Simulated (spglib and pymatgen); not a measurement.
An unreduced description of a crystal follows.

```yaml
crystal:
  lattice:
    - [-2.29893, 7.20970, 6.51605]
    - [-1.15239, -1.17765, 8.69510]
    - [2.23689, 2.01085, 6.56298]
  atoms:
    - { symbol: F, position: [0.29114, 0.61449, 0.99424] }
    - { symbol: F, position: [0.66604, 0.75323, 0.83346] }
    - { symbol: F, position: [0.79114, 0.61449, 0.54976] }
    - { symbol: F, position: [0.44954, 0.25751, 0.04568] }
    - { symbol: F, position: [0.32444, 0.39625, 0.73470] }
    - { symbol: F, position: [0.94954, 0.25751, 0.89548] }
    - { symbol: F, position: [0.16604, 0.75323, 0.68326] }
    - { symbol: F, position: [0.82444, 0.39625, 0.17918] }
    - { symbol: H, position: [0.63773, 0.68412, 0.42445] }
    - { symbol: H, position: [0.00439, 0.92045, 0.26650] }
    - { symbol: H, position: [0.61119, 0.09029, 0.46244] }
    - { symbol: H, position: [0.97785, 0.32662, 0.30449] }
    - { symbol: H, position: [0.50439, 0.92045, 0.23908] }
    - { symbol: H, position: [0.11119, 0.09029, 0.48986] }
    - { symbol: H, position: [0.09747, 0.70491, 0.53419] }
    - { symbol: H, position: [0.47785, 0.32662, 0.44183] }
    - { symbol: H, position: [0.51811, 0.30583, 0.19475] }
    - { symbol: H, position: [0.01811, 0.30583, 0.51263] }
    - { symbol: H, position: [0.13773, 0.68412, 0.28711] }
    - { symbol: H, position: [0.59747, 0.70491, 0.21631] }
    - { symbol: N, position: [0.53588, 0.72643, 0.38498] }
    - { symbol: N, position: [0.57970, 0.28431, 0.28328] }
    - { symbol: N, position: [0.03588, 0.72643, 0.44566] }
    - { symbol: N, position: [0.07970, 0.28431, 0.34396] }
    - { symbol: Si, position: [0.30779, 0.50537, 0.86447] }
    - { symbol: Si, position: [0.80779, 0.50537, 0.86447] }
```

Task: Determine the space group and list the independent atoms.

Result: Monoclinic, point group 2/m, Pearson symbol mP26; the primitive cell holds 26 atoms. Sites, in one of the equivalent choices of origin:

Space group P2₁/c (No. 14); a = 5.119 Å, b = 7.219 Å, c = 6.900 Å, α = γ = 90.00°, β = 92.12°

| atom | site | symmetry | x | y | z |
|---|---|---|---|---|---|
| Si | 2a | -1 | 0.0000 | 0.0000 | 0.0000 |
| H | 4e | 1 | 0.5849 | 0.4863 | 0.3034 |
| H | 4e | 1 | 0.1787 | 0.0687 | 0.3299 |
| H | 4e | 1 | 0.1995 | 0.8411 | 0.2897 |
| N | 4e | 1 | 0.2211 | 0.9697 | 0.2281 |
| F | 4e | 1 | 0.1091 | 0.2778 | 0.4833 |
| F | 4e | 1 | 0.7521 | 0.0751 | 0.1417 |

Structure: Materials Project mp-643277, relaxed with DFT. Worked out with spglib and pymatgen to 0.01 Å.
